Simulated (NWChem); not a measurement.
```json
[
 {"": "A", "SMILES": "CN[Si@H](F)Cl", "formula": "CH5ClFNSi", "geometry optimised at": "B3LYP/6-31G* (spherical d)"},
 {"": "B", "SMILES": "C=CC[SeH]", "formula": "C3H6Se", "geometry optimised at": "PBE0/def2-SVP"},
 {"": "C", "SMILES": "C=C[Se]C", "formula": "C3H6Se", "geometry optimised at": "PBE0/def2-SVP"},
 {"": "D", "SMILES": "N[Si@@H](Cl)CF", "formula": "CH5ClFNSi", "geometry optimised at": "B3LYP/6-31G* (spherical d)"}
]
```

**Question.** Rank by dipole moment, lowest first, as NWChem gives it at PBE/def2-SVP. Flexible species stand in one conformer each, which need not be the lowest.

**Answer.** B (1.05 D), C (1.32 D), D (1.72 D), A (2.67 D)
